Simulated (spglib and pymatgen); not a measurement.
Sm2Ti3(BiO6)2 structure problem

```
Sm2Ti3(BiO6)2
1.0
   -1.91151     1.91151    16.55003
    1.91151    -1.91151    16.55003
    1.91151     1.91151   -16.55003
Sm Ti Bi O
2 3 2 12
Direct
  0.06580   0.06580   0.00000
  0.93420   0.93420   0.00000
  0.37300   0.37300   0.00000
  0.62700   0.62700   0.00000
  0.50000   0.50000   0.00000
  0.21100   0.21100   0.00000
  0.78900   0.78900   0.00000
  0.68120   0.68120   0.00000
  0.31880   0.31880   0.00000
  0.61350   0.11350   0.50000
  0.38650   0.88650   0.50000
  0.11350   0.61350   0.50000
  0.88650   0.38650   0.50000
  0.75000   0.25000   0.50000
  0.25000   0.75000   0.50000
  0.50000   0.00000   0.50000
  0.00000   0.50000   0.50000
  0.55860   0.55860   0.00000
  0.44140   0.44140   0.00000
```

Question: Compute the reciprocal basis b1, b2, b3 (a_i·b_j = 2π δ_ij).

Answer: rows in 1/Å:
```
0.0000  1.6435  0.1898
1.6435  0.0000  0.1898
1.6435  1.6435  0.0000
```

Zone volume 1.025 Å⁻³.

Question: Reduce the Γ-centred 16×16×16 Monkhorst–Pack mesh by symmetry and time reversal: how many points are left?

Answer: 349 of 4096.

Coordinates from mp-557438 of the Materials Project (computed, not measured). Worked out with spglib and pymatgen to 0.01 Å.
